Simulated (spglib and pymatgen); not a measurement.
# K2Mn2O3 in P2₁/c

Space group P2₁/c (No. 14); a = 6.014 Å, b = 6.414 Å, c = 6.444 Å, α = γ = 90.00°, β = 114.97°

| atom | site | symmetry | x | y | z |
|---|---|---|---|---|---|
| K | 4e | 1 | 0.8171 | 0.3617 | 0.0718 |
| Mn | 4e | 1 | 0.3321 | 0.1185 | 0.0726 |
| O | 2a | -1 | 0.0000 | 0.0000 | 0.0000 |
| O | 4e | 1 | 0.4131 | 0.3708 | 0.2872 |

### Question
Generate every atomic position in the conventional cell.

### Answer
14 atoms, in fractional coordinates:

| atom | x | y | z |
|---|---|---|---|
| K | 0.1829 | 0.6383 | 0.9282 |
| K | 0.1829 | 0.8617 | 0.4282 |
| K | 0.8171 | 0.1383 | 0.5718 |
| K | 0.8171 | 0.3617 | 0.0718 |
| Mn | 0.3321 | 0.1185 | 0.0726 |
| Mn | 0.3321 | 0.3815 | 0.5726 |
| Mn | 0.6679 | 0.6185 | 0.4274 |
| Mn | 0.6679 | 0.8815 | 0.9274 |
| O | 0.0000 | 0.0000 | 0.0000 |
| O | 0.0000 | 0.5000 | 0.5000 |
| O | 0.4131 | 0.1292 | 0.7872 |
| O | 0.4131 | 0.3708 | 0.2872 |
| O | 0.5869 | 0.6292 | 0.7128 |
| O | 0.5869 | 0.8708 | 0.2128 |

Coordinates from mp-19148 of the Materials Project (computed, not measured). By spglib and pymatgen, symprec 0.01 Å.
